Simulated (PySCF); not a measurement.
Gas-phase reaction: 3 InCH3 + 3 C4H8 (cis-2-butene) ⇌ 3 In(CH3)3 + 2 C3H3 (propargyl)

Energies from PySCF, thermal terms from the rigid-rotor harmonic-oscillator model, ideal gas at 1 bar. S°(298 K) at PBE0/def2-TZVP differs from the NASA 1993 table for C4H8 (cis-2-butene) (-6 J/mol/K); whether the harmonic model or the table's entry is off was not settled. † marks an energy on the PBE0/def2-TZVP geometry and frequencies; other levels use their own. MP2 and CCSD(T) freeze the core. Open shells (unrestricted): C3H3 (propargyl) (multiplicity 2); the rest are closed-shell singlets. B3LYP is the form with VWN-RPA correlation. In: scalar-relativistic def2 core potential, no spin-orbit coupling. Methyl groups turn as free rotors in In(CH3)3. InCH3: computed as isolated molecules; such fragments, hydroxides, amides, oligomers or adducts are transient or little studied in the gas. MP2 isn't extrapolated to the basis-set limit; its ΔH°(298 K) is 563.8 kJ in def2-SVP and 510.7 kJ in def2-TZVPP. CCSD(T) isn't extrapolated to the basis-set limit. The harmonic model lacks anharmonicity and excited electronic states, which grow with temperature; levels with a mode under 35 cm⁻¹ are left out. Internal rotation in C4H8 (cis-2-butene) is treated as a harmonic vibration of one conformer, which makes the entropy rough. Soft modes under 120 cm⁻¹ make the harmonic entropy rough for In(CH3)3. Warning, large T1 diagnostic: C3H3 (propargyl) (CCSD(T)/def2-SVP†). Warning, spin contamination: C3H3 (propargyl) (CCSD(T)/def2-SVP†, HF/def2-TZVP†, MP2/def2-TZVPP†).

| level | ΔE electronic, kJ | ΔH°(298 K), kJ | ΔS°(298 K), J/K | ΔG°(1600 K), kJ |
|---|---|---|---|---|
| B3LYP/def2-TZVP† | 569 | 508 | -45 | 533 |
| BLYP/def2-TZVP† | 563 | 502 | -45 | 527 |
| CCSD(T)/def2-SVP† | 612 | 551 | -45 | 576 |
| HF/def2-TZVP† | 483 | 422 | -45 | 447 |
| MP2/def2-TZVPP† | 571 | 511 | -45 | 536 |
| PBE/def2-TZVP† | 548 | 488 | -45 | 513 |
| PBE0/def2-TZVP | 546 | 486 | -45 | 511 |
| r2SCAN/def2-TZVP† | 483 | 423 | -45 | 448 |
| LDA/def2-TZVP† | 575 | 515 | -45 | 540 |
ΔH° is lowest at HF/def2-TZVP† and highest at CCSD(T)/def2-SVP†. No reference value is set beside these.
